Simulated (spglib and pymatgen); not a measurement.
**K$_{4}$MnO$_{4}$: one structure**

Space group P-1 (No. 2); a = 6.2393 Å, b = 6.4185 Å, c = 9.3805 Å, α = 78.41°, β = 71.38°, γ = 67.22°

| atom | site | symmetry | x | y | z |
|---|---|---|---|---|---|
| K | 2i | 1 | 0.0352 | 0.7774 | 0.3764 |
| K | 2i | 1 | 0.5845 | 0.7560 | 0.1555 |
| K | 2i | 1 | 0.7701 | 0.2488 | 0.0336 |
| K | 2i | 1 | 0.5108 | 0.2786 | 0.4377 |
| Mn | 2i | 1 | 0.1573 | 0.2661 | 0.2488 |
| O | 2i | 1 | 0.2985 | 0.0399 | 0.3707 |
| O | 2i | 1 | 0.1315 | 0.5438 | 0.6578 |
| O | 2i | 1 | 0.3272 | 0.4536 | 0.1931 |
| O | 2i | 1 | 0.1718 | 0.0954 | 0.1124 |

Q: List the spots of the zero-order Laue zone for the beam along [100].

A: one of each Friedel pair, out to 0.54 1/Å (kinematic intensities, thin crystal, no double diffraction; above 0.5 % of the strongest):

```json
[
 {"hkl": "011", "g (1/Å)": "0.195", "d (Å)": "5.120", "I (%)": "1.8"},
 {"hkl": "0 1 -1", "g (1/Å)": "0.212", "d (Å)": "4.718", "I (%)": "5.5"},
 {"hkl": "012", "g (1/Å)": "0.270", "d (Å)": "3.701", "I (%)": "3.2"},
 {"hkl": "0 1 -2", "g (1/Å)": "0.294", "d (Å)": "3.399", "I (%)": "1.1"},
 {"hkl": "020", "g (1/Å)": "0.339", "d (Å)": "2.947", "I (%)": "100"},
 {"hkl": "021", "g (1/Å)": "0.348", "d (Å)": "2.874", "I (%)": "1.3"},
 {"hkl": "013", "g (1/Å)": "0.365", "d (Å)": "2.738", "I (%)": "2.0"},
 {"hkl": "0 2 -1", "g (1/Å)": "0.367", "d (Å)": "2.725", "I (%)": "4.9"},
 {"hkl": "022", "g (1/Å)": "0.391", "d (Å)": "2.560", "I (%)": "9.6"},
 {"hkl": "004", "g (1/Å)": "0.452", "d (Å)": "2.214", "I (%)": "5.0"},
 {"hkl": "014", "g (1/Å)": "0.468", "d (Å)": "2.135", "I (%)": "8.0"},
 {"hkl": "0 1 -4", "g (1/Å)": "0.496", "d (Å)": "2.015", "I (%)": "0.5"},
 {"hkl": "0 2 -3", "g (1/Å)": "0.500", "d (Å)": "1.999", "I (%)": "0.7"},
 {"hkl": "031", "g (1/Å)": "0.511", "d (Å)": "1.955", "I (%)": "7.2"},
 {"hkl": "0 3 -1", "g (1/Å)": "0.531", "d (Å)": "1.883", "I (%)": "0.9"},
 {"hkl": "024", "g (1/Å)": "0.540", "d (Å)": "1.850", "I (%)": "8.0"}
]
```

Structure: Materials Project mp-1211757, relaxed with DFT. Worked out with spglib and pymatgen to 0.01 Å.
